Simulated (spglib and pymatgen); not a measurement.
Mn$_{2}$Al$_{3}$ in P4₁32

Space group P4₁32 (No. 213); a = 6.333 Å, b = 6.333 Å, c = 6.333 Å, α = 90.00°, β = 90.00°, γ = 90.00°

| atom | site | symmetry | x | y | z |
|---|---|---|---|---|---|
| Mn | 8c | .3. | 0.0714 | 0.0714 | 0.0714 |
| Al | 12d | ..2 | 0.1250 | 0.2041 | 0.4541 |

Problem. Decompose the zone-centre vibrations into irreducible representations and say which are IR or Raman active.

Solution. Point group 432, 20 atoms in the primitive cell, 60 modes. Γ = 2A1 + 3A2 + 5E + 8T1 + 7T2. Acoustic: T1. IR active: 7T1. Raman active: 2A1 + 5E + 7T2. Silent: 3A2. (Labels as in phonopy's character tables, standard setting.)

Coordinates from mp-1180309 of the Materials Project (computed, not measured). Analysis: spglib and pymatgen, 0.01 Å.
